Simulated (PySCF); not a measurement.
Gas-phase reaction: GeHCl + CH3Cl → GeH2Cl2 + CH2

Method: PySCF energies plus ideal-gas RRHO corrections (1 bar). † marks an energy on the PBE0/def2-TZVP geometry and frequencies; other levels use their own. CCSD(T) freezes the core. Open shells (unrestricted): CH2 (multiplicity 3); the rest are closed-shell singlets. Ge: all electrons, no relativistic terms. GeHCl: computed as isolated molecules; such fragments, hydroxides, amides, oligomers or adducts are transient or little studied in the gas. CCSD(T) isn't extrapolated to the basis-set limit; its ΔH°(298 K) is 177.9 kJ in def2-SVP and 185.4 kJ in def2-TZVPP. The harmonic model lacks anharmonicity and excited electronic states, which grow with temperature; levels with a mode under 35 cm⁻¹ are left out.

ΔH° and ΔS° at 298 K: BLYP/def2-TZVP† 241 kJ, -2 J/K; CCSD(T)/def2-SVP† 178 kJ, -2 J/K; M06-2X/def2-TZVP† 192 kJ, -2 J/K; PBE/def2-TZVP† 227 kJ, -2 J/K; PBE0/def2-QZVP† 201 kJ, -2 J/K; PBE0/def2-TZVP 200 kJ, -2 J/K.

With the heat capacities included, give log10 K (1 bar) at 600, 800, 1000, 1800, 2500 K from BLYP/def2-TZVP†, CCSD(T)/def2-SVP†, M06-2X/def2-TZVP†, PBE/def2-TZVP†, PBE0/def2-QZVP†, PBE0/def2-TZVP.


| T (K) | BLYP/def2-TZVP† | CCSD(T)/def2-SVP† | M06-2X/def2-TZVP† | PBE/def2-TZVP† | PBE0/def2-QZVP† | PBE0/def2-TZVP |
|---|---|---|---|---|---|---|
| 600 | -20.9 | -15.4 | -16.6 | -19.7 | -17.5 | -17.3 |
| 800 | -15.5 | -11.4 | -12.3 | -14.6 | -12.9 | -12.8 |
| 1000 | -12.3 | -9.0 | -9.7 | -11.5 | -10.2 | -10.1 |
| 1800 | -6.4 | -4.6 | -5.0 | -6.0 | -5.3 | -5.2 |
| 2500 | -4.3 | -3.0 | -3.3 | -4.0 | -3.5 | -3.5 |
